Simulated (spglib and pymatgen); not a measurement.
Space group Pnma (No. 62); a = 5.5887 Å, b = 7.6286 Å, c = 5.3081 Å, α = β = γ = 90.00°

```
atom  site  symmetry       x       y       z
----  ----  --------  ------  ------  ------
Ca      4c       .m.  0.0642  0.2500  0.9816
Rh      4b        -1  0.0000  0.0000  0.5000
O       4c       .m.  0.4659  0.2500  0.1025
O       8d         1  0.1978  0.5512  0.1924
```

The cell is strained by +3 % along [001]; perpendicular directions and fractional coordinates are kept.

Question: What space group results, and how do the sites split?

Answer: Orthorhombic, point group mmm (order 8, from 8), Pearson symbol oP20. Sites in one of the equivalent settings:

Space group Pnma (No. 62); a = 5.589 Å, b = 7.629 Å, c = 5.467 Å, α = β = γ = 90.00°

```json
[
 {"atom": "Ca", "site": "4c", "symmetry": ".m.", "x": "0.0642", "y": "0.2500", "z": "0.9816"},
 {"atom": "Rh", "site": "4b", "symmetry": "-1", "x": "0.0000", "y": "0.0000", "z": "0.5000"},
 {"atom": "O", "site": "4c", "symmetry": ".m.", "x": "0.4659", "y": "0.2500", "z": "0.1025"},
 {"atom": "O", "site": "8d", "symmetry": "1", "x": "0.1978", "y": "0.5512", "z": "0.1924"}
]
```

Coordinates from mp-1181917 of the Materials Project (computed, not measured). Worked out with spglib and pymatgen to 0.01 Å.
